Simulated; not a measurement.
**2H-YI2 bilayer (2H stacking) in a perpendicular field**

Aim: how the 2H-YI2 bilayer (2H stacking) screens a field along its normal, and what the field does to its bands. A positive field points along +c.

Calculated with an electronic-structure code; plane-wave DFT, PBE-D3(BJ), built-in PAW, in the first sound run; inputs show where later runs differ.

Most raw output is cut from this account.

## 1. The structure

The cell holds 6 atoms: 4 I and 2 Y. Its edges and angles: a = 4.233 Å, b = 4.233 Å, c = 54.355 Å, α = 90.0°, β = 90.0°, γ = 120.0°. Regions: layer 1: 2H-YI2, 3 atoms (2 I and 1 Y); layer 2: 2H-YI2, 3 atoms (2 I and 1 Y). Vacuum lies along c.

## 2. Relaxation

The starting cell is a guess, so the in-plane lattice and the atoms are relaxed first, with the slab cut off from its images along the normal.

Input file input.yaml:

```yaml
crystal:
  lattice:
    - [4.23324, 0.0, 0.0]
    - [-2.11662, 3.6660933803, 0.0]
    - [0.0, 0.0, 54.3549120439]
  atoms:
    - { symbol: I, position: [0.3333333333, 0.6666666667, 0.3927887876] }
    - { symbol: "Y", position: [0.0, 0.0, 0.4312163727], spin: 1.0 }
    - { symbol: I, position: [0.3333333333, 0.6666666667, 0.4696439579] }
    - { symbol: I, position: [0.0, 0.0, 0.5303560421] }
    - { symbol: "Y", position: [0.3333333333, 0.6666666667, 0.5687836273], spin: 1.0 }
    - { symbol: I, position: [0.0, 0.0, 0.6072112124] }
  periodic: [true, true, false]
magnetization:
  spin_polarized: true
kpoints:
  mp_grid: { grid: [12, 12, 1] }
hamiltonian:
  xc: pbe
  dispersion: d3bj
scf:
  occupations: { method: fermi_dirac, width: 0.05 }
  convergence: { dr2_threshold: 1.0e-09 }
relax:
  f_tol: 0.004
  max_steps: 90
  cell: {}
output:
  write_potential: true
  write_density: true
  volumetric_format: npy
```

Started as:

```sh
dft run input.yaml --threads 4 --pin off --max-ram 12288MiB --backend cpu --events-out ev --progress --plain --runs-dir out
```

Run time: 2.3 min. Hardware: 4 threads of AMD EPYC 9R14 (Zen 4), shared host; peak memory 2.4 GiB; 8.8 min of CPU time.

Step by step:

```tsv
step	energy less that of the first step (eV)	largest force component (eV/Å)	volume (Å³)
1	0.0000	0.6561	843.56
2	-0.3360	0.1495	796.16
3	-0.3617	0.0810	763.50
4	-0.3726	0.0198	768.34
5	-0.3738	0.0061	764.27
6	-0.3740	0.0014	766.96
7*	-0.3723	0.0014	766.96
```

Relaxation steps marked * repeat the geometry before them on a plane-wave basis chosen anew for their cell, so energy and pressure can jump there.

Forces are held to the 12 operations that the run works with; a distortion that breaks them can't arise in this run.

```tsv
cell as run	before	after	change
a (Å)	4.233	4.036	-4.6 %
b (Å)	4.233	4.036	-4.6 %
```

The atoms that moved most (Å, along periodic axes as changes of fractional coordinates times the final cell, across vacuum about the mean position):

```tsv
atom	dx	dy	dz	length
I1	0.000	0.000	0.064	0.064
I6	0.000	0.000	-0.064	0.064
I3	0.000	0.000	-0.063	0.063
I4	0.000	0.000	0.063	0.063
```

Final coordinates:

```xyz
6
Lattice="4.0365 0.0000 0.0000 -2.0182 3.4957 0.0000 0.0000 0.0000 54.3549" Properties=species:S:1:pos:R:3
I     0.0000    2.3305   21.4142
Y     0.0000    0.0000   23.4418
I     0.0000    2.3305   25.4640
I     0.0000    0.0000   28.8909
Y     0.0000    2.3305   30.9131
I     0.0000    0.0000   32.9407
```

Numbers from this step:

| Quantity | Value |
| --- | --- |
| energy at zero smearing | -37758.4623 eV |
| total moment | 1.923 μB |
| site moments | 0.01330, 0.3821, 0.01335, 0.01335, 0.3821, 0.01330 μB |

Site moment by atom:

```tsv
atom	site moment (μB)
I1	0.013
Y2	0.382
I3	0.013
I4	0.013
Y5	0.382
I6	0.013
```

The lattice constant a goes from 4.233 to 4.036 Å.

## 3. Single point, field 0

A sawtooth potential applies the field, turning back in the middle of the vacuum. With the dipole correction the typed value is the field outside the slab. The induced dipole is small, so the SCF threshold is tight.

The cell differs from the one that the last finished run ended in (c 54.355 → 29.527 Å).

Input file input.yaml:

```yaml
crystal:
  lattice:
    - [4.0364671447, 0.0, 0.0]
    - [-2.0182335723, 3.4956830888, 0.0]
    - [0.0, 0.0, 29.5265838873]
  atoms:
    - { symbol: I, position: [0.3333333333, 0.6666666667, 0.3048100666], spin: 0.01 }
    - { symbol: "Y", position: [0.0, 0.0, 0.3734808369], spin: 0.38 }
    - { symbol: I, position: [0.3333333333, 0.6666666667, 0.4419681153], spin: 0.01 }
    - { symbol: I, position: [0.0, 0.0, 0.5580318847], spin: 0.01 }
    - { symbol: "Y", position: [0.3333333333, 0.6666666667, 0.6265191631], spin: 0.38 }
    - { symbol: I, position: [0.0, 0.0, 0.6951899334], spin: 0.01 }
magnetization:
  spin_polarized: true
kpoints:
  mp_grid: { grid: [12, 12, 1] }
  band_path:
    path: [[0, 0, 0], [0.5, 0, 0], [0.33333333, 0.33333333, 0], [0, 0, 0]]
    npoints: 16
hamiltonian:
  xc: pbe
  dispersion: d3bj
scf:
  occupations: { method: fermi_dirac, width: 0.05 }
  convergence: { dr2_threshold: 1.0e-10 }
efield:
  axis: 3
  dipole_correction: true
  ramp_position: 0.97
  ramp_width: 0.06
  amplitude: 0
output:
  dos: { projected: true, e_range: [-6, 5] }
  bader: true
  write_potential: true
  write_density: true
  volumetric_format: npy
  elf: true
```

Elapsed: 40 s, on 4 threads; peak memory 1.6 GiB.

This step gave:

* energy at zero smearing: -37758.4644 eV
* work function, upper face: 3.622 eV
* dipole along the normal: -2.67e-6 e·Å

Running mean over a fixed 2.5 Å (it still follows the layers) of the planar mean; the ramp of the sawtooth is left out. The electron's electrostatic potential energy less the Fermi level by z:

z (Å), electron's electrostatic potential energy less the Fermi level (eV) and a bar from the least value:
```
        4       3.62 ##############################
        5       3.62 ##############################
        6       3.58 ##############################
        7       2.81 ############################
        8       0.24 ####################
        9      -2.49 ############
       10      -5.66 ###
       11      -6.58 
       12      -5.84 ##
       13      -2.68 ############
       14      -0.12 ###################
       15       0.54 #####################
       16      -1.37 ###############
       17      -4.20 #######
       18      -6.68 
       19      -6.65 
       20      -4.16 #######
       21      -1.30 ################
       22       1.48 ########################
       23       3.42 #############################
       24       3.61 ##############################
       25       3.62 ##############################
       26       3.62 ##############################
```

The density of states has structure finer than the step of the table below, so its rows give means over 0.25 eV, whole bins alone (the curve runs from -6 to 1.58 eV). Peaks (eV: height): total -5.230: 13.3, -5.010: 10.1, -4.810: 12.6, -4.650: 12.1, -4.570: 11.2, -3.630: 18.6, -3.570: 23.0; up -5.390: 5.53, -5.230: 8.47, -4.810: 11.2, -4.650: 9.50, -4.570: 8.25, -3.630: 15.0, 1.250: 5.67; down -5.260: 6.50, -5.010: 8.47, -4.700: 8.83, -4.540: 8.25, -3.710: 5.65, -3.570: 14.3, 0.560: 6.06.

Table of density of states by energy, zero at the Fermi level; means over each step; values in states/eV a cell:

```tsv
energy (eV)	total	up	down
-5.75	2.64	1.80	0.847
-5.50	6.25	3.79	2.46
-5.25	10.1	5.22	4.84
-5.00	6.41	2.14	4.28
-4.75	8.44	5.06	3.38
-4.50	7.94	3.56	4.38
-4.25	6.19	3.29	2.90
-4.00	6.63	3.27	3.36
-3.75	9.91	5.32	4.59
-3.50	15.5	7.86	7.64
-3.25	10.5	5.07	5.40
-3.00	5.09	2.03	3.06
-2.75	0.860	0.333	0.526
-2.50	0	0	0
-2.25	0	0	0
-2.00	0	0	0
-1.75	0	0	0
-1.50	0	0	0
-1.25	0	0	0
-1.00	0.244	0.244	0
-0.75	2.11	2.11	0
-0.50	3.41	3.41	0
-0.25	1.75	1.75	0
0.00	0.733	0.322	0.411
0.25	2.30	0	2.30
0.50	3.92	0	3.92
0.75	1.01	0	1.01
1.00	0.879	0.588	0.291
1.25	2.45	2.45	8.9e-5
```

Projected DOS per atom over height of the atomic layer and energy from the Fermi level. Layers: I Y I I Y I from below.

Ten even steps from '_' (0.00 states/eV) to '@' (3.26 states/eV), each cell a mean:
```
__--____--__
__..____..__
__::____::__
__==____==__
__..____..__
__--____--__
__--____--__
____________
____________
____________
____________
____________
____________
==..====..==
%%..@@@@..%%
**..****..**
==..----..==
++..====..++
++..----..++
**::++++::**
::..====..::
____....____
```
Columns: height of the atomic layer (Å) from 9 to 20.5 (not evenly spaced); rows upwards: energy from the Fermi level (eV) from -5.96 to 1.51.

Projected DOS per atom, spin up over height of the atomic layer and energy from the Fermi level. Layers: I Y I I Y I from below.

Values in states/eV, 22 rows by 6 columns, each cell a mean:
```
0.12 0.94 0.11 0.11 0.94 0.12
0.04 0.33 0.04 0.04 0.33 0.04
0.00 0.00 0.00 0.00 0.00 0.00
0.00 0.00 0.00 0.00 0.00 0.00
0.01 0.14 0.01 0.01 0.14 0.01
0.08 1.05 0.07 0.07 1.05 0.08
0.07 1.10 0.07 0.07 1.10 0.07
0.01 0.11 0.01 0.01 0.11 0.01
0.00 0.00 0.00 0.00 0.00 0.00
0.00 0.00 0.00 0.00 0.00 0.00
0.00 0.00 0.00 0.00 0.00 0.00
0.00 0.00 0.00 0.00 0.00 0.00
0.09 0.02 0.07 0.07 0.02 0.09
0.72 0.19 0.66 0.66 0.19 0.72
1.42 0.30 1.55 1.55 0.30 1.42
1.15 0.32 1.17 1.17 0.32 1.15
0.78 0.20 0.64 0.64 0.20 0.78
0.79 0.24 0.65 0.65 0.24 0.79
0.84 0.29 0.68 0.68 0.29 0.84
0.90 0.36 0.81 0.81 0.36 0.90
0.55 0.39 0.86 0.86 0.39 0.55
0.18 0.15 0.32 0.32 0.15 0.18
```
Columns: height of the atomic layer (Å) from 9 to 20.5 (not evenly spaced); rows upwards: energy from the Fermi level (eV) from -5.96 to 1.51.

Projected DOS per atom, spin down over height of the atomic layer and energy from the Fermi level. Layers: I Y I I Y I from below.

Values in states/eV, 22 rows by 6 columns, each cell a mean:
```
0.01 0.09 0.01 0.01 0.09 0.01
0.00 0.10 0.00 0.00 0.10 0.00
0.04 0.79 0.04 0.04 0.79 0.04
0.06 1.38 0.06 0.06 1.38 0.06
0.01 0.24 0.01 0.01 0.24 0.01
0.00 0.00 0.00 0.00 0.00 0.00
0.00 0.00 0.00 0.00 0.00 0.00
0.00 0.00 0.00 0.00 0.00 0.00
0.00 0.00 0.00 0.00 0.00 0.00
0.00 0.00 0.00 0.00 0.00 0.00
0.00 0.00 0.00 0.00 0.00 0.00
0.00 0.00 0.00 0.00 0.00 0.00
0.15 0.04 0.12 0.12 0.04 0.15
0.88 0.19 0.85 0.85 0.19 0.88
1.51 0.32 1.70 1.70 0.32 1.51
1.03 0.27 0.99 0.99 0.27 1.03
0.82 0.18 0.63 0.63 0.18 0.82
0.87 0.24 0.71 0.71 0.24 0.87
0.82 0.26 0.63 0.63 0.26 0.82
1.09 0.43 1.09 1.09 0.43 1.09
0.35 0.25 0.71 0.71 0.25 0.35
0.06 0.05 0.13 0.13 0.05 0.06
```
Columns: height of the atomic layer (Å) from 9 to 20.5 (not evenly spaced); rows upwards: energy from the Fermi level (eV) from -5.96 to 1.51.

Deep bands are left out, so band numbers here count from the lowest band kept and differ from the log's. The electronic bands at the labelled points (eV, zero at the Fermi level; # counts the bands kept):

```tsv
point	up #13	up #14	up #15	up #16	down #13	down #14	down #15	down #16
Γ	-0.22	0.07	1.28	1.28	0.51	0.69	1.84	1.84
halfway	-0.58	-0.49	1.21	1.46	0.33	0.43	1.69	1.90
M	-0.96	-0.83	1.98	2.07	0.00	0.14	2.23	2.40
halfway	-0.54	-0.42	2.08	2.08	0.47	0.59	2.35	2.64
K	-0.09	0.01	1.73	1.73	1.02	1.11	2.10	2.42
halfway	-0.52	-0.46	1.06	1.34	0.44	0.52	1.51	1.79
Γ	-0.22	0.07	1.28	1.28	0.51	0.69	1.84	1.84
```

Spin density in the ca plane at fractional y = 0.667, with atoms of I and Y within 0.2 Å of it.

Ten even steps from '0' (-0.43 × 1e-2 e/Å³) to '9' (7.80 × 1e-2 e/Å³), each cell a mean:
```
00000000000000000000011367421000000000000012
00000000000000000000012478521000000000000012
00000000000000000000011367421000000000000012
00000000000000000000001345311000000000000012
00000000000000000000001123210000000000001111
00000000000000000000000011100000000000011223
00000000000000001000000000000000010000011259
00000000000000001000000000000000010000011359
00000000000000000000000011100000000000011233
00000000000000000000000122210000000000001111
00000000000000000000001244311000000000000011
```
Columns run along c (16.0 Å, from fractional 0.07 to 0.61 of the cell), rows up along a (4.0 Å). Atoms in or near the plane, at fractional coordinates: I at (0.30, 0.33), I at (0.44, 0.33).

Electrostatic potential energy in the ca plane at fractional y = 0.667, with atoms of I and Y within 0.2 Å of it. With pseudopotentials it is smooth inside the atoms' cores, unlike the true potential.

Ten even steps from '0' (-18 eV) to '9' (6 eV), each cell a mean:
```
99999999999999999999887655678899999999866788
99999999999999999999987655678999999998765688
99999999999999999999887655678899999998766788
99999999999999999877788776778777899999887887
99999999999999998521257888876312479999998875
99999999999999996113105888862032058999999862
99999999999999984069803788850598127999999750
99999999999999984079803789850599127999999750
99999999999999996125205888861143048999999861
99999999999999998510147888875201379999998875
99999999999999999876778777788767899999888887
```
Columns run along c (16.0 Å, from fractional 0.07 to 0.61 of the cell; values clipped at the 3rd and 97th percentile), rows up along a (4.0 Å). Atoms in or near the plane, at fractional coordinates: I at (0.30, 0.33), I at (0.44, 0.33).

ELF in the ca plane at fractional y = 0.667, with atoms of I and Y within 0.2 Å of it. It is the smooth field of the valence electrons, not physical close to the nuclei.

Values, 6 rows by 16 columns, each cell a mean:
```
0.00 0.00 0.00 0.00 0.00 0.04 0.19 0.23 0.12 0.17 0.18 0.22 0.05 0.49 0.72 0.59
0.00 0.00 0.00 0.00 0.01 0.12 0.36 0.40 0.13 0.14 0.32 0.40 0.11 0.44 0.72 0.54
0.00 0.00 0.00 0.00 0.09 0.55 0.71 0.66 0.40 0.23 0.67 0.66 0.47 0.14 0.44 0.24
0.00 0.00 0.00 0.01 0.17 0.70 0.52 0.40 0.50 0.35 0.47 0.42 0.65 0.04 0.08 0.34
0.00 0.00 0.00 0.01 0.15 0.68 0.58 0.44 0.50 0.33 0.54 0.46 0.62 0.05 0.14 0.29
0.00 0.00 0.00 0.00 0.06 0.44 0.71 0.69 0.31 0.17 0.65 0.70 0.37 0.22 0.58 0.31
```
Columns run along c (16.0 Å, from fractional 0.07 to 0.61 of the cell), rows up along a (4.0 Å). Atoms in or near the plane, at fractional coordinates: I at (0.30, 0.33), I at (0.44, 0.33).

The work function of the upper face is 3.62 eV.

## 4. Single point, field 0.05 V/Å

Changes to input.yaml since step 3:

```diff
@@ -30,6 +30,4 @@
   ramp_width: 0.06
-  amplitude: 0
+  amplitude: 0.05
 output:
-  dos: { projected: true, e_range: [-6, 5] }
-  bader: true
   write_potential: true
@@ -37,2 +35 @@
   volumetric_format: npy
-  elf: true
```

Elapsed: 34 s, on 4 threads; peak memory 1.6 GiB.

The dipole is 0.0520 e·Å.

## 5. Single point, field -0.05 V/Å

Changes to input.yaml since step 4:

```diff
@@ -30,3 +30,3 @@
   ramp_width: 0.06
-  amplitude: 0.05
+  amplitude: -0.05
 output:
```

It took 34 s on 4 threads; peak memory 1.6 GiB; 2.2 min of CPU time.

The dipole is -0.0520 e·Å.

## 6. Atoms held, field 0.1 V/Å

Changes to input.yaml since step 5:

```diff
@@ -28,5 +28,5 @@
   dipole_correction: true
-  ramp_position: 0.97
-  ramp_width: 0.06
-  amplitude: -0.05
+  ramp_position: 0.9692
+  ramp_width: 0.0616
+  amplitude: 0.1
 output:
```

It took 33 s on 4 threads; peak memory 1.6 GiB.

The dipole is 0.104 e·Å.

## 7. Atoms held, field 0.2 V/Å

Changes to input.yaml since step 6:

```diff
@@ -30,3 +30,3 @@
   ramp_width: 0.0616
-  amplitude: 0.1
+  amplitude: 0.2
 output:
```

Wall time 36 s (4 threads); peak memory 1.6 GiB.

The dipole is 0.208 e·Å.

## 8. Atoms held, field 0.3 V/Å

Changes to input.yaml since step 7:

```diff
@@ -28,6 +28,8 @@
   dipole_correction: true
-  ramp_position: 0.9692
-  ramp_width: 0.0616
-  amplitude: 0.2
+  ramp_position: 0.9667
+  ramp_width: 0.0665
+  amplitude: 0.3
 output:
+  dos: { projected: true, e_range: [-6, 5] }
+  bader: true
   write_potential: true
@@ -35 +37,2 @@
   volumetric_format: npy
+  elf: true
```

Elapsed: 44 s, on 4 threads; peak memory 1.6 GiB; 2.8 min of CPU time.

The dipole is 0.313 e·Å.

## 9. Response, atoms held

This step: plane-wave DFT, PBE-D3(BJ), built-in PAW; response to a field along the normal, atoms held.

The dipoles give the slope, and the difference of two potentials shows where the field is screened.

Numbers from this step:

| Item | Value |
| --- | --- |
| equivalent conductor thickness p/(ε₀AE) | 13.34 Å |
| distance between the outer atoms | 11.53 Å |

Dipole of the cell against applied field:

```tsv
applied field (V/Å)	dipole of the cell (e·Å)
-0.050	-0.0520
0.000	-2.7e-6
0.050	0.0520
0.100	0.104
0.200	0.208
0.300	0.313
```

Total moment against applied field:

```tsv
applied field (V/Å)	total moment (μB)
-0.050	1.92
0.000	1.92
0.050	1.92
0.100	1.92
0.200	1.92
0.300	1.91
```

[end of part 1 of 2]

[Logs are printed without paths, hosts, clocks, repeated set-up lines and the standing remarks that a program may print on its own settings, such as how far it seeks lower states.]

[Hosts, paths, dates, database ids (printed as entryN), source tags and the programs' standing remarks are cut or masked in the printed files.]

[Maps of the electrostatic potential energy from the program leave out the sawtooth potential of an applied field or a dipole correction, so their vacuum need not be flat; planar profiles and work functions include it.]

[The density of states shown here was stored with 400 of the rows of the run's finer table, so its peaks can read low, often by over a quarter, or be missed, and its means over a window can be off by a tenth or more.]
